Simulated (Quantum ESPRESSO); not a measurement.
Field gradients of KTl2GaF6 from the PAW reconstruction of the field gradient on a scalar-relativistic PBE ground state (a modified build of Quantum ESPRESSO, JTH datasets). The input of pw.x:

```
&CONTROL
  calculation = 'scf'
  prefix = 'x'
  pseudo_dir = './pseudo'
  outdir = './out'
  tprnfor = .true.
/
&SYSTEM
  ibrav = 0
  nat = 10
  ntyp = 4
  ecutwfc = 45
  ecutrho = 180
  occupations = 'fixed'
  nbnd = 49
/
&ELECTRONS
  conv_thr = 1e-11
/
ATOMIC_SPECIES
K 39.098 K.GGA_PBE-JTH.UPF
Tl 204.380 Tl.GGA_PBE-JTH.UPF
Ga 69.723 Ga.GGA_PBE-JTH.UPF
F 18.998 F.GGA_PBE-JTH.UPF
CELL_PARAMETERS angstrom
    0.000000000000     4.473365000000     4.473365000000
    4.473365000000     0.000000000000     4.473365000000
    4.473365000000     4.473365000000     0.000000000000
ATOMIC_POSITIONS crystal
K      0.500000000000     0.500000000000     0.500000000000
Tl     0.250000000000     0.250000000000     0.250000000000
Tl     0.750000000000     0.750000000000     0.750000000000
Ga     0.000000000000     0.000000000000     0.000000000000
F      0.784590000000     0.215410000000     0.215410000000
F      0.215410000000     0.784590000000     0.784590000000
F      0.215410000000     0.784590000000     0.215410000000
F      0.784590000000     0.215410000000     0.784590000000
F      0.215410000000     0.215410000000     0.784590000000
F      0.784590000000     0.784590000000     0.215410000000
K_POINTS automatic
5 5 5 0 0 0
```
Geometry: a computed entry of the Materials Project; it was not checked against measured cells. It is KTl2GaF6 in Fm-3m; whether this form has been observed was not checked. Stability against distortions was not tested.

Vzz is the sum of three terms, each taken along its main axis: the smooth valence density, the ions (nucleus and frozen core) with the augmentation charges of all other spheres, and the all-electron minus smooth density in the atom's own sphere. The split hangs on the datasets.  Cores are frozen. Against all-electron runs on small test molecules, this scheme's |Vzz| missed by −6 to +4 % (−29 % in KF) on F.

```
site                         smooth valence density  ions and other spheres  own sphere  Vzz (a.u.)
---------------------------  ----------------------  ----------------------  ----------  ----------
F (atoms 5, 6, 7, 8, 9, 10)                  -0.204                   0.347           …           …
```

### Question
Fill in the missing entries.

### Answer

- F (atoms 5, 6, 7, 8, 9, 10), own sphere: 0.664
- F (atoms 5, 6, 7, 8, 9, 10), Vzz (a.u.): 0.807
